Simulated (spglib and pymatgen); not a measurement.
Space group P-62m (No. 189); a = b = 10.7693 Å, c = 5.3305 Å, α = β = 90.00°, γ = 120.00°

```
atom  site  symmetry       x       y       z
----  ----  --------  ------  ------  ------
Nd      3f       m2m  0.0000  0.2071  0.0000
Nd      6k       m..  0.1866  0.4578  0.5000
Nd      3f       m2m  0.0000  0.5766  0.0000
Mn      3g       m2m  0.1527  0.1527  0.5000
Mn      2c      -6..  0.3333  0.6667  0.0000
C       3g       m2m  0.3229  0.3229  0.5000
C       3g       m2m  0.8008  0.8008  0.5000
C       3g       m2m  0.4472  0.4472  0.5000
C       6j       m..  0.1976  0.4838  0.0000
```

### Question
Compute the powder pattern for Mo Kα radiation (λ = 0.71073 Å).

### Answer
Simulated powder pattern, Mo Kα, λ = 0.71073 Å (kinematic, ideal powder, no thermal factors, no anomalous dispersion; the 30 strongest lines at most, above 1 %, up to 2θ = 45°):

```csv
2θ (°),I/Imax (%),hkl
10.77,4.8,(1 1 -2 1)
11.57,8.2,(2 1 -3 0)
11.62,9.1,(2 0 -2 1)
13.88,100,(2 1 -3 1)
15.17,16,(2 2 -4 0)
15.21,12,(3 0 -3 1)
15.32,35,(0002)
15.79,29,(3 1 -4 0)
17.53,7.5,(4 0 -4 0)
19.24,4.5,(2 1 -3 2)
21.63,12,(2 2 -4 2)
21.97,5.8,(5 0 -5 0)
22.07,23,(3 1 -4 2)
22.84,5.5,(3 3 -6 0)
23.29,5.2,(5 0 -5 1)
23.37,6.6,(4 0 -4 2)
24.12,7.0,(3 3 -6 1)
24.52,5.4,(4 2 -6 1)
25.70,10,(5 1 -6 1)
25.88,19,(2 1 -3 3)
26.89,6.3,(5 0 -5 2)
27.62,6.2,(3 3 -6 2)
27.91,6.8,(4 3 -7 1)
29.97,5.3,(6 1 -7 1)
30.93,4.5,(0004)
31.90,5.9,(6 2 -8 0)
34.35,4.7,(7 1 -8 1)
34.91,5.5,(3 1 -4 4)
35.57,8.2,(6 2 -8 2)
39.35,5.2,(5 5 -10 1)
```

Coordinates from mp-1210168 of the Materials Project (computed, not measured). By spglib and pymatgen, symprec 0.01 Å.
